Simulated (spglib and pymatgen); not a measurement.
# YbCo₅P₃: a form to analyse

Space group Pnma (No. 62); a = 11.691 Å, b = 3.603 Å, c = 10.232 Å, α = β = γ = 90.00°

```json
[
 {"atom": "Yb", "site": "4c", "symmetry": ".m.", "x": "0.2037", "y": "0.2500", "z": "0.9169"},
 {"atom": "Co", "site": "4c", "symmetry": ".m.", "x": "0.0095", "y": "0.7500", "z": "0.2832"},
 {"atom": "Co", "site": "4c", "symmetry": ".m.", "x": "0.4882", "y": "0.2500", "z": "0.4072"},
 {"atom": "Co", "site": "4c", "symmetry": ".m.", "x": "0.1759", "y": "0.2500", "z": "0.2203"},
 {"atom": "Co", "site": "4c", "symmetry": ".m.", "x": "0.1985", "y": "0.2500", "z": "0.6175"},
 {"atom": "Co", "site": "4c", "symmetry": ".m.", "x": "0.4317", "y": "0.2500", "z": "0.0328"},
 {"atom": "P", "site": "4c", "symmetry": ".m.", "x": "0.1118", "y": "0.2500", "z": "0.4179"},
 {"atom": "P", "site": "4c", "symmetry": ".m.", "x": "0.3698", "y": "0.2500", "z": "0.2300"},
 {"atom": "P", "site": "4c", "symmetry": ".m.", "x": "0.1093", "y": "0.7500", "z": "0.1009"}
]
```

Primitive lattice vectors (Å):
```
11.6913   0.0000   0.0000
 0.0000   3.6032   0.0000
 0.0000   0.0000  10.2319
```

Compute the reciprocal basis b1, b2, b3 (a_i·b_j = 2π δ_ij).

rows in 1/Å:
```
0.5374  0.0000  0.0000
0.0000  1.7438  0.0000
0.0000  0.0000  0.6141
```

Zone volume 0.5755 Å⁻³.

How many irreducible k-points remain of a Γ-centred 4×12×5 mesh, with time reversal?

63 of 240.

Coordinates from mp-1199692 of the Materials Project (computed, not measured). By spglib and pymatgen, symprec 0.01 Å.
